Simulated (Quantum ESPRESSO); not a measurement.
# Quadrupole interaction in Cs3ScCl6

```
CELL_PARAMETERS angstrom
      0.00000     5.78242     5.78242
      5.78242     0.00000     5.78242
      5.78242     5.78242     0.00000
ATOMIC_POSITIONS crystal
  Cs 0.75000 0.75000 0.75000
  Cs 0.25000 0.25000 0.25000
  Cs 0.50000 0.50000 0.50000
  Sc 0.00000 0.00000 0.00000
  Cl 0.78350 0.21650 0.21650
  Cl 0.21650 0.78350 0.78350
  Cl 0.21650 0.78350 0.21650
  Cl 0.78350 0.21650 0.78350
  Cl 0.21650 0.21650 0.78350
  Cl 0.78350 0.78350 0.21650
```
Geometry: a computed entry of the Materials Project; it was not checked against measured cells. It is Cs3ScCl6 in Fm-3m; whether this form has been observed was not checked. Stability against distortions was not tested. The run has no spin polarisation.

Principal values are ordered |Vxx| ≤ |Vyy| ≤ |Vzz|, η = (Vxx − Vyy)/Vzz, and C_Q = eQVzz/h is given by its size. Cores are frozen. Against all-electron runs on small test molecules, this scheme's |Vzz| missed by −3 to −9 % on Cl.

Quadrupole moments taken as inputs (sizes, barn, from the tables of PySCF and pymatgen): ¹³³Cs 0.00343, ⁴⁵Sc 0.22, ³⁵Cl 0.0817.

Problem. What do the calculations give at each independent site (field gradients by the PAW reconstruction of the field gradient on a scalar-relativistic PBE ground state (a modified build of Quantum ESPRESSO, JTH datasets), 25 Ha, k-mesh 4×4×4 through Γ)?

Solution. 
```json
[
 {"site": "Cs1 (atoms 1, 2)", "site symmetry": "-43m", "Vzz (10²¹ V/m²)": "0", "η_Q": "–", "∣C_Q∣ (MHz)": "0 (¹³³Cs)"},
 {"site": "Cs2 (atom 3)", "site symmetry": "m-3m", "Vzz (10²¹ V/m²)": "0", "η_Q": "–", "∣C_Q∣ (MHz)": "0 (¹³³Cs)"},
 {"site": "Sc (atom 4)", "site symmetry": "m-3m", "Vzz (10²¹ V/m²)": "0", "η_Q": "–", "∣C_Q∣ (MHz)": "0 (⁴⁵Sc)"},
 {"site": "Cl (atoms 5, 6, 7, 8, 9, 10)", "site symmetry": "4mm", "Vzz (10²¹ V/m²)": "4.64", "η_Q": "0.00", "∣C_Q∣ (MHz)": "9.16 (³⁵Cl)"}
]
```
